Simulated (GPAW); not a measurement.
# Work function of S/Cu(111) at several levels, part 2 of 3

How far do functional and basis move the work function of S/Cu(111)?

GPAW 26.7.0; GPAW, PAW setups; slab in vacuum, relaxation (the session's first sound run).

So far, upper work function (eV): step 2 (relaxation) 4.71.

### 3. Plane waves, PBE

With the geometry fixed, the planar mean of the potential gives the vacuum level on each side.

This step: GPAW, PAW setups; slab in vacuum (GPAW 26.7.0).

run.py

```python
import json
import numpy as np
from ase import Atoms
from gpaw import GPAW, PW

slab = Atoms(
    ['Cu', 'Cu', 'Cu', 'Cu', 'S'],
    positions=[
        [0.00000, 0.00000, 9.00000],
        [1.27633, 0.73689, 11.08423],
        [2.55266, 1.47378, 13.19285],
        [-0.00000, -0.00000, 15.29284],
        [2.55266, 1.47378, 17.40542]],
    cell=[[2.55266, 0.0, 0.0], [1.27633, 2.21066, 0.0], [0.0, 0.0, 26.25785]],
    pbc=[True, True, False])

slab.calc = GPAW(mode=PW(400), xc='PBE', kpts={'size': (14, 14, 1), 'gamma': True},
                 occupations={'name': 'fermi-dirac', 'width': 0.1}, nbands='160%',
                 convergence={'density': 1e-05}, maxiter=200,
                 poissonsolver={'dipolelayer': 'xy'},
                 symmetry={'tolerance': 1e-3}, txt='slab.txt')
result = {}
energy = slab.get_potential_energy()
fermi = slab.calc.get_fermi_level()
v = slab.calc.get_electrostatic_potential().mean((0, 1)) - fermi
n = slab.calc.get_pseudo_density().mean((0, 1))
L = slab.cell[2, 2]
z = np.arange(len(v)) * L / len(v)
low, high = slab.positions[:, 2].min(), slab.positions[:, 2].max()
below, above = np.interp([low - 6.8, high + 6.8], z, v)
slopes = [np.interp(x, z, np.gradient(v, z)) for x in (low - 6.8, high + 6.8)]
eps = np.array([[slab.calc.get_eigenvalues(k, s) for k in range(len(slab.calc.get_ibz_k_points()))]
                for s in range(slab.calc.get_number_of_spins())]) - fermi
top, bottom = eps[eps < 0].max(), eps[eps > 0].min()
dipole = slab.get_dipole_moment()[2]
print(f'energy {energy:.4f} eV, Fermi level {fermi:.4f} eV, dipole {dipole:.5f} e A')
print(f'potential 6.8 A off the faces, from the Fermi level: lower {below:.4f} eV, upper {above:.4f} eV')
print(f'slope of the potential there: lower {slopes[0]:.5f}, upper {slopes[1]:.5f} eV/A')
print(f'nearest levels on the mesh: {top:.4f} and {bottom:.4f} eV')
print('magnetic moment', round(slab.get_magnetic_moment(), 3))
result.update(energy=energy, fermi=fermi, dipole=dipole, below=below, above=above, slopes=slopes, edges=[top, bottom],
              z=z.tolist(), v=v.tolist(), n=n.tolist(), positions=slab.positions.tolist(),
              forces=slab.get_forces(apply_constraint=False).tolist(), moments=slab.get_magnetic_moments().tolist())
json.dump(result, open('result.json', 'w'))
```

The run is started by

```bash
> OMP_NUM_THREADS=1 OPENBLAS_NUM_THREADS=1 python run.py
```

What it wrote:

```text
energy -16.8537 eV, Fermi level 0.7964 eV, dipole 0.00347 e A
potential 6.8 A off the faces, from the Fermi level: lower 4.8056 eV, upper 4.7124 eV
slope of the potential there: lower -0.00022, upper 0.00021 eV/A
nearest levels on the mesh: -0.0123 and 0.0501 eV
magnetic moment 0.0
```

The job ended after 1.8 min (1 thread of Arm Neoverse V2, shared host; peak memory 0.21 GiB).

This step gave:

```
dipole along the normal                    : 0.003471 e·Å
levels nearest the Fermi level on the mesh : -0.01225, 0.05012 eV from the Fermi level
```

Electrostatic potential energy of an electron (without an applied field's), less the Fermi level, planar mean against z:

```
z (Å)  electrostatic potential energy of an electron (without an applied field's), less the Fermi level, planar mean (eV)
  0.0                                                                                                                4.76
  0.5                                                                                                                4.81
  1.0                                                                                                                4.81
  1.5                                                                                                                4.81
  2.0                                                                                                                4.81
  2.5                                                                                                                4.81
  3.0                                                                                                                4.81
  3.5                                                                                                                4.81
  4.0                                                                                                                4.80
  4.5                                                                                                                4.80
  5.0                                                                                                                4.80
  5.5                                                                                                                4.80
  6.0                                                                                                                4.78
  6.5                                                                                                                4.73
  7.0                                                                                                                4.55
  7.5                                                                                                                3.90
  8.0                                                                                                                1.55
  8.5                                                                                                               -6.99
  9.0                                                                                                               -18.7
  9.5                                                                                                               -7.08
 10.0                                                                                                             -0.0308
 10.5                                                                                                               -5.11
 11.0                                                                                                               -18.5
 11.5                                                                                                               -9.73
 12.0                                                                                                              -0.286
 12.5                                                                                                               -2.79
 13.0                                                                                                               -16.4
 13.5                                                                                                               -13.1
 14.0                                                                                                               -1.24
 14.5                                                                                                               -1.40
 15.0                                                                                                               -13.7
 15.5                                                                                                               -16.4
 16.0                                                                                                               -3.35
 16.5                                                                                                               -1.40
 17.0                                                                                                               -15.4
 17.5                                                                                                               -30.5
 18.0                                                                                                               -6.82
 18.5                                                                                                                2.35
 19.0                                                                                                                4.25
 19.5                                                                                                                4.62
 20.0                                                                                                                4.69
 20.5                                                                                                                4.71
 21.0                                                                                                                4.71
 21.5                                                                                                                4.71
 22.0                                                                                                                4.71
 22.5                                                                                                                4.71
 23.0                                                                                                                4.71
 23.5                                                                                                                4.71
 24.0                                                                                                                4.71
 24.5                                                                                                                4.71
 25.0                                                                                                                4.71
 25.5                                                                                                                4.71
 26.0                                                                                                                4.73
```

The pseudo valence density, planar mean oscillates, so the rows of the table below give means over windows of 2.1 Å about each position, cut where the curve ends. Its maxima inside the range that stand out by 2 % of the span (Å: e/Å³): 9.0: 2.41, 11.1: 2.39, 13.2: 2.40, 15.3: 2.41, 17.0: 0.619, 17.6: 0.625. Its minima: 10.1: 0.241, 12.2: 0.236, 14.3: 0.241, 16.2: 0.271, 17.4: 0.542.

The pseudo valence density, planar mean by z; means over each step:

```
z (Å)  pseudo valence density, planar mean (e/Å³)
 3.15                                           0
 5.25                                      2.9e-4
 7.35                                      0.0693
 9.45                                       0.929
11.55                                       0.926
13.65                                       0.929
15.75                                       0.942
17.85                                       0.417
19.95                                     0.00569
22.05                                      7.5e-6
```

The potential is flat to 2.2e-4 eV/Å where it is read, so the vacuum is wide enough.

### 4. Self-consistent run: xc = "LDA"

The same geometry under LDA, to see how far the functional moves the levels against the vacuum.

run.py: that of step 3 with these lines changed.

```diff
@@ -16,3 +16,3 @@
 
-slab.calc = GPAW(mode=PW(400), xc='PBE', kpts={'size': (14, 14, 1), 'gamma': True},
+slab.calc = GPAW(mode=PW(400), xc='LDA', kpts={'size': (14, 14, 1), 'gamma': True},
                  occupations={'name': 'fermi-dirac', 'width': 0.1}, nbands='160%',
```

What it wrote:

```text
energy -21.3582 eV, Fermi level 0.4527 eV, dipole 0.00677 e A
potential 6.8 A off the faces, from the Fermi level: lower 5.1682 eV, upper 4.9695 eV
slope of the potential there: lower -0.00024, upper 0.00016 eV/A
nearest levels on the mesh: -0.0070 and 0.0648 eV
magnetic moment 0.0
```

Run time: 2 min. Hardware: 1 thread; peak memory 0.21 GiB.

Numbers from this step:

```
dipole along the normal                    : 0.006774 e·Å
levels nearest the Fermi level on the mesh : -0.007042, 0.06482 eV from the Fermi level
upper work function                        : 4.969 eV
lower work function                        : 5.168 eV
```

The electrostatic potential energy of an electron (without an applied field's), less the Fermi level, planar mean oscillates, so the rows of the table below give means over windows of 2.1 Å about each position, cut where the curve ends. Its maxima inside the range that stand out by 2 % of the span (Å: eV): 10.1: 0.458, 12.2: 0.597, 14.3: 0.540, 16.3: -0.337. Its minima: 9.0: -18.4, 11.1: -18.5, 13.2: -18.6, 15.3: -18.9, 17.4: -32.1.

The electrostatic potential energy of an electron (without an applied field's), less the Fermi level, planar mean by z; means over each step:

```
z (Å)  electrostatic potential energy of an electron (without an applied field's), less the Fermi level, planar mean (eV)
 1.05                                                                                                                5.16
 3.15                                                                                                                5.17
 5.25                                                                                                                5.16
 7.35                                                                                                                3.50
 9.45                                                                                                               -7.48
11.55                                                                                                               -7.52
13.65                                                                                                               -7.54
15.75                                                                                                               -8.24
17.85                                                                                                               -11.2
19.95                                                                                                                4.87
22.05                                                                                                                4.97
24.15                                                                                                                4.97
```

The pseudo valence density, planar mean oscillates, so the rows of the table below give means over windows of 2.1 Å about each position, cut where the curve ends. Its maxima inside the range that stand out by 2 % of the span (Å: e/Å³): 9.0: 2.41, 11.1: 2.39, 13.2: 2.40, 15.3: 2.41, 17.0: 0.617, 17.6: 0.626. Its minima: 10.1: 0.241, 12.2: 0.236, 14.3: 0.241, 16.2: 0.274, 17.4: 0.547.

The pseudo valence density, planar mean by z; means over each step:

```
z (Å)  pseudo valence density, planar mean (e/Å³)
 3.15                                           0
 5.25                                      2.6e-4
 7.35                                      0.0694
 9.45                                       0.929
11.55                                       0.926
13.65                                       0.929
15.75                                       0.943
17.85                                       0.417
19.95                                     0.00588
22.05                                      7.1e-6
```

Force by atom:

```
atom  x (eV/Å)  y (eV/Å)  z (eV/Å)   size
 Cu1     0.000     0.000     0.490  0.490
 Cu2     0.000     0.000     0.025  0.025
 Cu3     0.000     0.000     0.010  0.010
 Cu4     0.000     0.000    -0.105  0.105
  S5     0.000     0.000    -0.417  0.417
```

The upper face's work function is 4.969 eV, against 4.712 eV in the first plane-wave PBE run at this geometry.

### 5. Self-consistent run: xc = "revPBE"

The same geometry under revPBE, to see how far the functional moves the levels against the vacuum.

run.py: that of step 4 with these lines changed.

```diff
@@ -16,3 +16,3 @@
 
-slab.calc = GPAW(mode=PW(400), xc='LDA', kpts={'size': (14, 14, 1), 'gamma': True},
+slab.calc = GPAW(mode=PW(400), xc='revPBE', kpts={'size': (14, 14, 1), 'gamma': True},
                  occupations={'name': 'fermi-dirac', 'width': 0.1}, nbands='160%',
```

What it wrote:

```text
energy -14.9518 eV, Fermi level 0.9092 eV, dipole 0.00181 e A
potential 6.8 A off the faces, from the Fermi level: lower 4.6536 eV, upper 4.6137 eV
slope of the potential there: lower -0.00024, upper 0.00020 eV/A
nearest levels on the mesh: -0.0137 and 0.0472 eV
magnetic moment 0.0
```

The job ended after 1.8 min (1 thread; peak memory 0.21 GiB).

Numbers from this step:

| Property | Result |
| --- | --- |
| dipole along the normal | 0.001807 e·Å |
| levels nearest the Fermi level on the mesh | -0.01372, 0.04723 eV from the Fermi level |
| upper work function | 4.614 eV |
| lower work function | 4.654 eV |

The upper face's work function is 4.614 eV, against 4.712 eV in the first plane-wave PBE run at this geometry.

### 6. Self-consistent run: xc = "RPBE"

The same geometry under RPBE, to see how far the functional moves the levels against the vacuum.

run.py: that of step 5 with these lines changed.

```diff
@@ -16,3 +16,3 @@
 
-slab.calc = GPAW(mode=PW(400), xc='revPBE', kpts={'size': (14, 14, 1), 'gamma': True},
+slab.calc = GPAW(mode=PW(400), xc='RPBE', kpts={'size': (14, 14, 1), 'gamma': True},
                  occupations={'name': 'fermi-dirac', 'width': 0.1}, nbands='160%',
```

What it wrote:

```text
energy -14.5332 eV, Fermi level 0.9323 eV, dipole 0.00111 e A
potential 6.8 A off the faces, from the Fermi level: lower 4.6298 eV, upper 4.6124 eV
slope of the potential there: lower -0.00024, upper 0.00019 eV/A
nearest levels on the mesh: -0.0140 and 0.0466 eV
magnetic moment 0.0
```

It took 2.9 min on 1 thread; peak memory 0.21 GiB.

This step gave:

- dipole along the normal: 0.001107 e·Å
- levels nearest the Fermi level on the mesh: -0.01395, 0.04660 eV from the Fermi level
- upper work function: 4.612 eV
- lower work function: 4.630 eV

The upper face's work function is 4.612 eV, against 4.712 eV in the first plane-wave PBE run at this geometry.

### 7. Self-consistent run

The same geometry under vdW-DF2, to see how far the functional moves the levels against the vacuum (the van der Waals functionals take revPBE setups).

run.py: that of step 6 with these lines changed.

```diff
@@ -16,3 +16,3 @@
 
-slab.calc = GPAW(mode=PW(400), xc='RPBE', kpts={'size': (14, 14, 1), 'gamma': True},
+slab.calc = GPAW(mode=PW(400), xc='vdW-DF2', kpts={'size': (14, 14, 1), 'gamma': True},
                  occupations={'name': 'fermi-dirac', 'width': 0.1}, nbands='160%',
```

What it wrote:

```text
gpaw.KohnShamConvergenceError
```

Wall time 13 min (1 thread); peak memory 0.31 GiB.

No converged result was reached; the numbers in the log don't describe the system.

### 8. OptPBE vdW: xc = "optPBE-vdW"

The same geometry under optPBE-vdW, to see how far the functional moves the levels against the vacuum (the van der Waals functionals take revPBE setups).

run.py: that of step 7 with these lines changed.

```diff
@@ -16,3 +16,3 @@
 
-slab.calc = GPAW(mode=PW(400), xc='vdW-DF2', kpts={'size': (14, 14, 1), 'gamma': True},
+slab.calc = GPAW(mode=PW(400), xc='optPBE-vdW', kpts={'size': (14, 14, 1), 'gamma': True},
                  occupations={'name': 'fermi-dirac', 'width': 0.1}, nbands='160%',
```

What it wrote:

```text
energy -64.8338 eV, Fermi level 0.6957 eV, dipole 0.00061 e A
potential 6.8 A off the faces, from the Fermi level: lower 4.9463 eV, upper 4.9452 eV
slope of the potential there: lower -0.00024, upper 0.00021 eV/A
nearest levels on the mesh: -0.0382 and 0.0079 eV
magnetic moment 0.0
```

It took 1.8 min on 1 thread; peak memory 0.3 GiB.

Numbers from this step:

```
dipole along the normal                    : 6.10e-4 e·Å
levels nearest the Fermi level on the mesh : -0.03822, 0.007866 eV from the Fermi level
upper work function                        : 4.945 eV
lower work function                        : 4.946 eV
```

The upper face's work function is 4.945 eV, against 4.712 eV in the first plane-wave PBE run at this geometry.

(Continued in part 3 of 3.)

[Logs are printed without paths, hosts, clocks, repeated set-up lines and the standing remarks that a program may print on its own settings, such as how far it seeks lower states.]

[Hosts, paths, dates, database ids (printed as entryN), source tags and the programs' standing remarks are cut or masked in the printed files.]
